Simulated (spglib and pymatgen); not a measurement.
## TbMgSn in I4/mmm

Space group I4/mmm (No. 139); a = b = 4.3970 Å, c = 15.9032 Å, α = β = γ = 90.00°

| atom | site | symmetry | x | y | z |
|---|---|---|---|---|---|
| Tb | 4e | 4mm | 0.0000 | 0.0000 | 0.3333 |
| Mg | 4c | mmm. | 0.0000 | 0.5000 | 0.0000 |
| Sn | 4e | 4mm | 0.0000 | 0.0000 | 0.1358 |

### Question
List all atoms of the conventional cell.

### Answer
12 atoms, in fractional coordinates:

```tsv
atom	x	y	z
Tb	0.0000	0.0000	0.3333
Tb	0.0000	0.0000	0.6667
Tb	0.5000	0.5000	0.1667
Tb	0.5000	0.5000	0.8333
Mg	0.0000	0.5000	0.0000
Mg	0.0000	0.5000	0.5000
Mg	0.5000	0.0000	0.0000
Mg	0.5000	0.0000	0.5000
Sn	0.0000	0.0000	0.1358
Sn	0.0000	0.0000	0.8642
Sn	0.5000	0.5000	0.3642
Sn	0.5000	0.5000	0.6358
```

Coordinates from mp-1071468 of the Materials Project (computed, not measured). By spglib and pymatgen, symprec 0.01 Å.
